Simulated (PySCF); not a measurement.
Gas-phase reaction: 2 H₂SiO + O₃ ⇌ Si(OH)₄ + SiO

Computed with PySCF (xtb for GFN2) and rigid-rotor harmonic-oscillator thermochemistry at 1 bar. † marks an energy on the PBE0/def2-TZVP geometry and frequencies; other levels use their own. MP2 freezes the core. All species are closed-shell singlets. H₂SiO: computed as isolated molecules; such fragments, hydroxides, amides, oligomers or adducts are transient or little studied in the gas. MP2 isn't extrapolated to the basis-set limit. Strong static correlation: O₃.

M06-2X/def2-TZVP† gives ΔH°(298 K) = -1463 kJ.

Q: What do GFN2-xTB, MP2/def2-SVP†, ωB97M-V/def2-TZVP† give?

A: GFN2-xTB: -933 kJ; MP2/def2-SVP†: -1310 kJ; ωB97M-V/def2-TZVP†: -1399 kJ. For scale, ΔH°(298 K) is -1463 kJ at this level, -1399 kJ at ωB97M-V/def2-TZVP†, and runs from -1554 to -933 kJ over the 20 levels computed.
